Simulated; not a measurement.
Band structure of CsP₃Zr₂O₁₂ (P1, 36 atoms in the cell).

```
CsZr2(PO4)3
1.0
    4.28790     2.47562     8.30203
   -4.28790     2.47562     8.30203
    0.00000    -4.95124     8.30203
Cs P Zr O
2 6 4 24
Cartesian
 -0.11672  -0.06811  -0.04429
  0.05710  -0.04146  12.42651
  1.96388   2.58786  14.54705
 -2.97906   0.21729  14.50934
  1.15605  -2.87664  14.49024
 -1.82078  -2.52571  10.45302
  3.15176  -0.31231  10.35470
 -1.30342   2.78713  10.48392
 -0.11010   0.00768   3.83085
  0.05171   0.00211   8.56221
  0.01969   0.08250  21.05894
 -0.01968  -0.00688  16.37504
  0.56250  -3.49287  13.13308
  2.77749   2.18309  13.34223
 -3.21462   1.25738  13.27972
  1.07462   1.20599   7.46766
  0.52275  -1.51241   7.53395
 -1.61665   0.29511   7.41205
 -0.48317   3.52863  11.69551
 -2.62919  -2.24307  11.65638
  3.14870  -1.11745  11.62843
 -1.04449  -1.21237  17.35401
 -0.53131   1.47487  17.47059
  1.80583  -0.22897  17.54236
  0.63851  -1.35803  14.79854
  0.97290   1.18088  14.85115
 -1.67450   0.28453  14.91819
  2.54840  -2.76372  14.20940
 -3.77991  -0.99993  14.18470
  0.96791   3.68366  14.17898
 -0.67783   1.38651  10.01157
 -0.90972  -1.21365  10.02081
  1.68955  -0.15734   9.97851
 -2.77530   2.60000  10.63174
  3.66747   0.96512  10.69878
 -1.09039  -3.59945  10.81079
```

Method of the run: PBEsol, default PAW files made with PBE (plane waves).

Settings: basis.ecutwfc = 420 eV; kpoints.mp_grid.grid = 2 2 2; hamiltonian.xc = pbesol; hamiltonian.pseudopotentials = {kind: paw} (the program's default PAW files); scf.occupations.method = gaussian; scf.occupations.width = 0.1 eV; kpoints.band_path.path = [[0.0, 0.0, 0.0], [0.5, 0.0, 0.0], [0.5, 0.22594661, -0.22594661]]; kpoints.band_path.npoints = 10.

The starting cell comes from a database of published, mostly measured structures (it also holds non-ambient and calculated ones), without a prior relaxation at this level. Its atoms were displaced at random from the sites of space group no. 167.

Q: Predict the gap along the standard path and the places of the band edges.

A: The gap along the path is 3.57 eV, direct at L to within 0.01 eV. Another conduction valley lies within 0.1 eV, so the order of the valleys is not sure.

Levels in eV from the top of the valence band on the path, bands 117 to 124:
| point | 117 | 118 | 119 | 120 | 121 | 122 | 123 | 124 |
|---|---|---|---|---|---|---|---|---|
| Γ | -0.45 | -0.36 | -0.25 | -0.12 | 3.61 | 3.65 | 3.81 | 3.91 |
| L | -0.62 | -0.41 | -0.28 | 0.00 | 3.58 | 3.64 | 3.81 | 4.03 |
| B1 | -0.62 | -0.42 | -0.31 | 0.00 | 3.59 | 3.67 | 3.83 | 3.95 |

Keys are those of the program.
